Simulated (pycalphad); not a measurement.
**Effect of Ti content in W-Ti**

Computed with pycalphad from the COST 507 light-alloy database (1999), at 1 atm. The data set is of 1999 and partly superseded. Phase fractions are per mole of atoms. Diffusion is slow at the low end, where real alloys seldom reach equilibrium.

Problem. One of these alloys has its liquidus at 3111 K, its solidus at 2304 K, and holds bcc 1.00 at 1450 K. Which?
(A) W-13.33Ti (at.%)
(B) W-53.3Ti (at.%)
(C) W-39.98Ti (at.%)
(D) W-26.65Ti (at.%)

Solution. B, W-53.3Ti (at.%). The others: W-13.33Ti (at.%), liquidus 3512, solidus 2974; W-26.65Ti (at.%), liquidus 3371, solidus 2541; W-39.98Ti (at.%), liquidus 3246, solidus 2374
